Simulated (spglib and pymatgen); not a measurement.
## HoSnRh: one structure

HoSnRh: hexagonal, a = 7.5592 Å, b = 7.5592 Å, c = 3.7544 Å, α = 90.00°, β = 90.00°, γ = 120.00°.

Give the spacings of the planes (-1 1 2) and (1 -2 2) and the angle between them.

d(-1 1 2) = 1.804 Å, d(1 -2 2) = 1.681 Å, angle between normals 41.0°; both lie in the zone [641].

Compute d for (321) and (-2 0 3) and their interplanar angle.

d(321) = 1.394 Å, d(-2 0 3) = 1.169 Å, angle between normals 87.6°; both lie in the zone [6 -11 4].

Give the spacings of the planes (1 -2 1) and (1 -2 3) and the angle between them.

d(1 -2 1) = 2.664 Å, d(1 -2 3) = 1.188 Å, angle between normals 26.5°; both lie in the zone [-2 -1 0].

Structure: Materials Project mp-11971, relaxed with DFT. By spglib and pymatgen, symprec 0.01 Å.
